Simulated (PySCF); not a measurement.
Gas-phase reaction: CH3NH2 + 3 HCN → 4 NH + 4 CH

Method: PySCF energies (xtb for GFN2) plus ideal-gas RRHO corrections (1 bar). † marks an energy on the PBE0/def2-TZVP geometry and frequencies; other levels use their own. 6-31G* has spherical d functions here. Open shells (unrestricted): NH (multiplicity 3), CH (multiplicity 2); the rest are closed-shell singlets. GFN2 has no spin-polarisation term. Spin-orbit splitting is ignored; it lowers the true energy and changes the entropy of CH. B3LYP is the form with VWN-RPA correlation. Warning, spin contamination: CH (PBE0/def2-TZVP, ωB97X-V/def2-TZVP†).

PBE0/def2-TZVP gives ΔH°(298 K) = 3405 kJ.

Q: What do ωB97X-V/def2-TZVP†, B3LYP/6-31G*, GFN2-xTB give?

A: ωB97X-V/def2-TZVP†: 3414 kJ; B3LYP/6-31G*: 3368 kJ; GFN2-xTB: 4527 kJ. For scale, ΔH°(298 K) is 3405 kJ at this level, 3433 kJ at ωB97M-V/def2-TZVP†, and runs from 3360 to 4527 kJ over the 14 levels computed († marks an energy on the PBE0/def2-TZVP geometry).
